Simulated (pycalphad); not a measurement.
CALPHAD calculation (pycalphad, COST 507 light-alloy database (1999)), 1 atm. These are 1990s assessments: newer ones move some temperatures and phases. The system is extrapolated from its subsystems; higher-order compounds may be missing. Phase fractions are per mole of atoms. Diffusion is slow at the low end, where real alloys seldom reach equilibrium.

Problem. Give the equilibrium state of Al-0.2576Cu-0.6988Zn (wt.%) at 147 °C.

Solution. FCC_A1, fraction 0.997, with 0.04 Cu, 0.70 Zn wt.%; ALCU_THETA, fraction 0.003, with 54.1 Cu, no Zn wt.%.

Database names, with the compositions (at.%) that they take in these runs: ALCU_THETA: Al 67 Cu 33. FCC_A1 is fcc. An entry "none" or "no" means that the model of the phase leaves that element out.
